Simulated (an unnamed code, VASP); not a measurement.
# MnO (Manganosite) in two plane-wave programs, part 2 of 3

One calculation is typed for both programs; each brings its own data sets and cutoff. How far apart do they land?

VASP 6.6.1 and the unnamed code.

So far: The structure; the unnamed code: zone-centre phonons, LDA, DFT+U.

## 3. VASP: zone-centre phonons, LDA, DFT+U

Level of this step: LDA, DFT+U (Mn d 3.9 eV), spin-polarised from a ferromagnetic start (one magnetic atom a cell); plane waves and PAW (Mn_pv, O) (VASP).

The same cell, functional (in two slightly different forms), mesh and smearing now go to VASP, with its own data sets and cutoff.

Lines of VASP's logs that name or quote its potential files are left out.

INCAR reads:

```
SYSTEM = MnO
PREC = Accurate
ENCUT = 520
EDIFF = 1E-08
NELM = 100
ISMEAR = 0
SIGMA = 0.03
LREAL = .FALSE.
ALGO = Normal
GGA = CA
NBANDS = 19
ISPIN = 2
MAGMOM = 4 0
LDAU = .TRUE.
LDAUTYPE = 2
LDAUL = 2 -1
LDAUU = 3.9 0
LDAUJ = 0 0
LDAUPRINT = 1
LASPH = .TRUE.
LMAXMIX = 4
LORBIT = 11
LWAVE = .FALSE.
LCHARG = .FALSE.
KPAR = 4
IBRION = 6
NFREE = 2
POTIM = 0.015
NSW = 1
ISIF = 2
```

POSCAR reads:

```
MnO
1.0
    0.0000000000      2.2000245668      2.2000245668
    2.2000245668      0.0000000000      2.2000245668
    2.2000245668      2.2000245668      0.0000000000
Mn O
1 1
Direct
    0.0000000000      0.0000000000      0.0000000000
    0.5000000000      0.5000000000      0.5000000000
```

KPOINTS reads:

```
Automatic mesh
0
Gamma
12 12 12
0 0 0
```

The projector-augmented-wave data sets are Mn_pv and O (LDA family, release 64).

Launch:

```bash
$ mpirun -np 4 vasp_std
```

Numbers of over 12 decimals in the logs are rounded to 6 here.

The log of the run:

```text
[banner, memory and clock lines left out]
running    4 mpi-ranks, on    1 nodes
 distrk:  each k-point on    1 cores,    4 groups
 distr:  one band on    1 cores,    1 groups

 POSCAR found type information on POSCAR MnO
 POSCAR found :  2 types and       2 ions
 LDA part: xc-table for (Slater(with rela. corr.)+CA(PZ))
 , standard interpolation
 POSCAR, INCAR and KPOINTS ok, starting setup
 FFT: planning ... GRIDC
 FFT: planning ... GRID_SOFT
 FFT: planning ... GRID
 WAVECAR not read
 entering main loop
       N       E                     dE             d eps       ncg     rms          rms(c)
DAV:   1     0.169508395330E+03    0.16951E+03   -0.10499E+04  5483   0.118E+03
DAV:   2    -0.883604598087E+01   -0.17834E+03   -0.16631E+03  5762   0.337E+02
DAV:   3    -0.170131438550E+02   -0.81771E+01   -0.81113E+01  6105   0.787E+01
DAV:   4    -0.170756591443E+02   -0.62515E-01   -0.62504E-01  6045   0.710E+00
DAV:   5    -0.170762391522E+02   -0.58001E-03   -0.58000E-03  6047   0.688E-01    0.148E+01
DAV:   6    -0.163550050227E+02    0.72123E+00   -0.92861E+00  7494   0.353E+01    0.158E+01
DAV:   7    -0.165364593486E+02   -0.18145E+00   -0.90719E-01  5892   0.131E+01    0.923E+00
DAV:   8    -0.165302617228E+02    0.61976E-02   -0.12507E-01  6035   0.297E+00    0.528E+00
DAV:   9    -0.165270564890E+02    0.32052E-02   -0.20166E-02  6067   0.165E+00    0.394E-01
DAV:  10    -0.165272414523E+02   -0.18496E-03   -0.28196E-03  6469   0.755E-01    0.120E-01
DAV:  11    -0.165272600379E+02   -0.18586E-04   -0.15701E-04  6201   0.124E-01    0.496E-02
DAV:  12    -0.165272757776E+02   -0.15740E-04   -0.17423E-05  5976   0.532E-02    0.216E-02
DAV:  13    -0.165272771435E+02   -0.13660E-05   -0.26240E-06  6244   0.213E-02    0.786E-03
DAV:  14    -0.165272774740E+02   -0.33043E-06   -0.48628E-07  6003   0.815E-03    0.352E-03
DAV:  15    -0.165272775147E+02   -0.40694E-07   -0.38723E-08  6038   0.218E-03    0.537E-04
DAV:  16    -0.165272775139E+02    0.75579E-09   -0.61559E-09  3484   0.582E-04
   1 F= -.16527278E+02 E0= -.16527278E+02  d E =-.628828E-12  mag=     5.0000
[...]
2 F= -.16526852E+02 E0= -.16526852E+02  d E =-.273443E-12  mag=     5.0000
[...]
3 F= -.16526852E+02 E0= -.16526852E+02  d E =-.165785E-12  mag=     5.0000
[...]
4 F= -.16526851E+02 E0= -.16526851E+02  d E =-.155311E-12  mag=     5.0000
 Finite differences progress:
  Degree of freedom:   2/  2
  Displacement:        1/  2
  Total:               3/  4
 bond charge predicted
       N       E                     dE             d eps       ncg     rms          rms(c)
DAV:   1    -0.165242927398E+02    0.25584E-02   -0.34594E+00 12405   0.104E+01    0.228E-01
DAV:   2    -0.165272199299E+02   -0.29272E-02   -0.37626E-02 13477   0.135E+00    0.125E-01
DAV:   3    -0.165268567498E+02    0.36318E-03   -0.50827E-04 13600   0.220E-01    0.110E-01
DAV:   4    -0.165268520390E+02    0.47108E-05   -0.17194E-04 13690   0.106E-01    0.363E-02
DAV:   5    -0.165268525838E+02   -0.54489E-06   -0.13329E-05 13610   0.282E-02    0.136E-02
DAV:   6    -0.165268513771E+02    0.12067E-05   -0.64126E-07 13911   0.111E-02    0.731E-03
DAV:   7    -0.165268511604E+02    0.21669E-06   -0.85383E-07 13905   0.108E-02    0.115E-03
DAV:   8    -0.165268511771E+02   -0.16737E-07   -0.17755E-07 13353   0.313E-03    0.801E-04
DAV:   9    -0.165268511749E+02    0.22519E-08   -0.13948E-09  7040   0.405E-04
   5 F= -.16526851E+02 E0= -.16526851E+02  d E =-.153836E-12  mag=     5.0000
 Finite differences progress:
  Degree of freedom:   2/  2
  Displacement:        2/  2
  Total:               4/  4
```

Hardware: 4 MPI ranks of AMD EPYC 7R43 (Zen 3), shared host.

OUTCAR, selected parts (step 3):

```text
ion  position               nearest neighbor table
   1  0.000  0.000  0.000-   2 2.20   2 2.20   2 2.20   2 2.20   2 2.20   2 2.20
   2  0.500  0.500  0.500-   1 2.20   1 2.20   1 2.20   1 2.20   1 2.20   1 2.20

  LATTYP: Found a face centered cubic cell.
 ALAT       =     4.4000491336

 Subroutine GETGRP returns: Found 48 space group operations
 (whereof 48 operations were pure point group operations)

The static configuration has the point symmetry O_h .

 Found     72 irreducible k-points:

   k-points           NKPTS =     72   k-points in BZ     NKDIM =     72   number of bands    NBANDS=     19

   dimension x,y,z NGX =    24 NGY =   24 NGZ =   24
   dimension x,y,z NGXF=    48 NGYF=   48 NGZF=   48

   ENCUT  =  520.0 eV  38.22 Ry    6.18 a.u.   5.78  5.78  5.78*2*pi/ulx,y,z

   NELECT =      19.0000    total number of electrons

 k-points in reciprocal lattice and weights: Automatic mesh
   0.00000000  0.00000000  0.00000000       0.001
   0.08333333  0.00000000  0.00000000       0.005
   0.16666667  0.00000000  0.00000000       0.005
   0.25000000  0.00000000  0.00000000       0.005
   0.33333333  0.00000000  0.00000000       0.005
   0.41666667  0.00000000  0.00000000       0.005
   0.50000000  0.00000000  0.00000000       0.002
   0.08333333  0.08333333  0.00000000       0.003
   0.16666667  0.08333333  0.00000000       0.014
[...]
-0.33333333  0.50000000  0.16666667       0.007
  -0.25000000  0.50000000  0.25000000       0.003

atom =   1  type =  1  l = 2

 onsite density matrix

spin component  1

  0.9382  0.0000  0.0000  0.0000 -0.0000
  0.0000  0.9382  0.0000 -0.0000  0.0000
  0.0000  0.0000  0.9785  0.0000  0.0000
  0.0000 -0.0000  0.0000  0.9382  0.0000
 -0.0000  0.0000  0.0000  0.0000  0.9785

spin component  2

  0.0225 -0.0000 -0.0000  0.0000  0.0000
 -0.0000  0.0224  0.0000  0.0000 -0.0000
 -0.0000  0.0000  0.0829  0.0000 -0.0000
  0.0000  0.0000  0.0000  0.0225  0.0000
[...]
band No.  band energies     occupation
    ...
      8       3.2830      1.00000
      9       3.2961      1.00000
     10       4.0111      1.00000
     11       4.0111      1.00000
     12       4.0209      1.00000
     13       7.4178      0.00000
     14      21.5925      0.00000
     15      23.4368      0.00000
     16      23.4368      0.00000
     17      23.4384      0.00000
    ...

 k-point     2 :       0.0833    0.0000    0.0000
  band No.  band energies     occupation
    ...
      8       3.0636      1.00000
      9       3.0660      1.00000
     10       3.8637      1.00000
     11       4.5538      1.00000
     12       4.5583      1.00000
     13       7.9284      0.00000
     14      20.6004      0.00000
     15      23.2936      0.00000
     16      23.2948      0.00000
     17      24.0234      0.00000
    ...

 k-point     3 :       0.1667    0.0000    0.0000
  band No.  band energies     occupation
    ...
      8       3.1909      1.00000
      9       3.1914      1.00000
     10       3.8502      1.00000
     11       5.3281      1.00000
     12       5.3304      1.00000
     13       8.9818      0.00000
     14      18.9731      0.00000
     15      22.6653      0.00000
     16      22.6656      0.00000
     17      24.6240      0.00000
    ...

 k-point     4 :       0.2500    0.0000    0.0000
  band No.  band energies     occupation
    ...
      8       3.3966      1.00000
      9       3.3968      1.00000
     10       4.0234      1.00000
     11       6.0473      1.00000
     12       6.0488      1.00000
     13      10.0497      0.00000
     14      17.4452      0.00000
     15      21.5965      0.00000
     16      21.5972      0.00000
     17      25.0370      0.00000
    ...

 k-point     5 :       0.3333    0.0000    0.0000
  band No.  band energies     occupation
    ...
      8       3.6119      1.00000
      9       3.6121      1.00000
     10       4.2823      1.00000
     11       6.6326      1.00000
     12       6.6335      1.00000
     13      10.8201      0.00000
     14      16.3320      0.00000
     15      20.5543      0.00000
     16      20.5552      0.00000
     17      25.4285      0.00000
    ...

 k-point     6 :       0.4167    0.0000    0.0000
  band No.  band energies     occupation
    ...
      8       3.7752      1.00000
      9       3.7755      1.00000
     10       4.5256      1.00000
     11       7.0197      1.00000
     12       7.0201      1.00000
     13      11.1339      0.00000
     14      15.8018      0.00000
     15      19.8318      0.00000
     16      19.8329      0.00000
     17      25.8294      0.00000
    ...

 spin component 2
 k-point     1 :       0.0000    0.0000    0.0000
  band No.  band energies     occupation
    ...
      3     -37.6314      1.00000
      4     -11.9064      1.00000
      5       4.4418      1.00000
      6       4.4427      1.00000
      7       4.4427      1.00000
      8       8.5352      0.00000
      9       9.7451      0.00000
     10       9.7461      0.00000
     11       9.7461      0.00000
     12      10.4131      0.00000
    ...

  Total        0.0048620     -0.0031869     -0.0031869      0.0000000      0.0000000     -0.0000000
  in kB        0.3657766     -0.2397537     -0.2397537      0.0000000      0.0000000     -0.0000000
  external PRESSURE =      -0.0379103 kB  Pullay stress =       0.0000000 kB

  energy-cutoff  :      520.00
  volume of cell :       21.30
      direct lattice vectors                 reciprocal lattice vectors
     0.000000000  2.200024567  2.200024567    -0.227270189  0.227270189  0.227270189
     2.200024567  0.000000000  2.200024567     0.227270189 -0.227270189  0.227270189
     2.200024567  2.200024567  0.000000000     0.227270189  0.227270189 -0.227270189

 POSITION                                       TOTAL-FORCE (eV/Angst)
 -----------------------------------------------------------------------------------
      0.00000      0.00000      0.00000        -0.056904      0.000000      0.000000
      2.18502      2.20002      2.20002         0.056904      0.000000      0.000000
 -----------------------------------------------------------------------------------
    total drift:                               -0.000097     -0.000000     -0.000000

  FREE ENERGIE OF THE ION-ELECTRON SYSTEM (eV)
  ---------------------------------------------------
  free  energy   TOTEN  =       -16.5268511749 eV

  energy  without entropy=      -16.5268511749  energy(sigma->0) =      -16.52685117

 Eigenvectors and eigenvalues of the dynamical matrix
 ----------------------------------------------------

   1 f  =    8.653030 THz    54.368594 2PiTHz  288.634027 cm-1    35.786042 meV
             X         Y         Z           dx          dy          dz
      0.000000  0.000000  0.000000     0.000000    0.475347    0.000000
      2.200025  2.200025  2.200025     0.000000   -0.879799    0.000000

   2 f  =    8.653030 THz    54.368594 2PiTHz  288.634027 cm-1    35.786042 meV
             X         Y         Z           dx          dy          dz
      0.000000  0.000000  0.000000    -0.475347    0.000000    0.000000
      2.200025  2.200025  2.200025     0.879799    0.000000    0.000000

   3 f  =    8.653030 THz    54.368594 2PiTHz  288.634027 cm-1    35.786042 meV
             X         Y         Z           dx          dy          dz
      0.000000  0.000000  0.000000     0.000000    0.000000   -0.475347
      2.200025  2.200025  2.200025     0.000000    0.000000    0.879799

   4 f/i=    0.004196 THz     0.026364 2PiTHz    0.139962 cm-1     0.017353 meV
             X         Y         Z           dx          dy          dz
      0.000000  0.000000  0.000000     0.879799    0.000000    0.000000
      2.200025  2.200025  2.200025     0.475347    0.000000    0.000000

   5 f/i=    0.004196 THz     0.026364 2PiTHz    0.139962 cm-1     0.017353 meV
             X         Y         Z           dx          dy          dz
      0.000000  0.000000  0.000000     0.000000   -0.879799    0.000000
      2.200025  2.200025  2.200025     0.000000   -0.475347    0.000000

   6 f/i=    0.004196 THz     0.026364 2PiTHz    0.139962 cm-1     0.017353 meV
             X         Y         Z           dx          dy          dz
      0.000000  0.000000  0.000000     0.000000    0.000000    0.879799
      2.200025  2.200025  2.200025     0.000000    0.000000    0.475347

 ELASTIC MODULI CONTR FROM IONIC RELAXATION (kBar)
 Direction    XX          YY          ZZ          XY          YZ          ZX
 --------------------------------------------------------------------------------
 XX           0.0000      0.0000      0.0000      0.0000      0.0000      0.0000
 YY           0.0000      0.0000      0.0000      0.0000      0.0000      0.0000
 ZZ           0.0000      0.0000      0.0000      0.0000      0.0000      0.0000
 XY           0.0000      0.0000      0.0000      0.0000      0.0000      0.0000
 YZ           0.0000      0.0000      0.0000      0.0000      0.0000      0.0000
 ZX           0.0000      0.0000      0.0000      0.0000      0.0000      0.0000
 --------------------------------------------------------------------------------

 total charge
# of ion       s       p       d       tot
------------------------------------------
    1        0.220   6.200   4.984  11.404
    2        1.543   3.444   0.000   4.987
--------------------------------------------------
tot          1.763   9.644   4.984  16.391

 magnetization (x)
# of ion       s       p       d       tot
------------------------------------------
    1        0.028   0.022   4.529   4.578
    2        0.024   0.159   0.000   0.183
--------------------------------------------------
tot          0.051   0.181   4.529   4.761

[... 5 further parts left out ...]
```

CONTCAR:

```
MnO
   1.00000000000000
     0.0000000000000000    2.2000245667999998    2.2000245667999998
     2.2000245667999998    0.0000000000000000    2.2000245667999998
     2.2000245667999998    2.2000245667999998    0.0000000000000000
  Mn              O
     1     1
Direct
     0.0000000000000000    0.0000000000000000    0.0000000000000000
     0.5034090528411277    0.4965909471588724    0.4965909471588723
```

The last energy, forces, stress and levels in OUTCAR belong to the last displaced cell, not to the cell of POSCAR.

## 4. Differences

Known differences besides the PAW data sets themselves: U acts on the PAW sphere in VASP and on atomic orbitals in the unnamed code, so only states and trends compare; the two LDA forms differ slightly; the data sets hold 21 valence electrons in the unnamed code (default PAW (the set named soft_2) files) and 19 in VASP; the cutoff is 420 eV in the unnamed code and 520 eV in VASP; the unnamed code makes its cores anew for this functional, VASP keeps those of its LDA data sets; VASP uses finite displacements, the unnamed code perturbation theory. Total energies have different zeros and are not compared.

Both answers:

```
          quantity  unnamed  VASP  difference
mode 4 to 6 (cm⁻¹)   271.9  288.6     -5.79 %
```

[end of part 2 of 3]

[Lines on the potential files, build, host, timing and source positions are cut from VASP's logs without a mark.]

[Logs are printed without paths, hosts, clocks, repeated set-up lines and the standing remarks that a program may print on its own settings, such as how far it seeks lower states.]

[Hosts, paths, dates, database ids (printed as entryN), source tags and the programs' standing remarks are cut or masked in the printed files.]
